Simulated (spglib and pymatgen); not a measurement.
# HgNO₂ structure problem

HgNO2: monoclinic, a = 4.6612 Å, b = 10.7411 Å, c = 6.5888 Å, α = 90.00°, β = 109.74°, γ = 90.00°.

**Question.** Give the spacings of the planes (-2 1 1) and (230) and the angle between them.

**Answer.** d(-2 1 1) = 2.277 Å, d(230) = 1.870 Å, angle between normals 132.0°; both lie in the zone [-3 2 -8].

**Question.** Compute d for (1 2 -2) and (232) and their interplanar angle.

**Answer.** d(1 2 -2) = 2.663 Å, d(232) = 1.430 Å, angle between normals 84.1°; both lie in the zone [10 -6 -1].

**Question.** Give the spacings of the planes (-2 1 2) and (3 -1 1) and the angle between them.

**Answer.** d(-2 1 2) = 2.126 Å, d(3 -1 1) = 1.317 Å, angle between normals 127.8°; both lie in the zone [3 8 -1].

Coordinates from mp-541067 of the Materials Project (computed, not measured). Analysis: spglib and pymatgen, 0.01 Å.
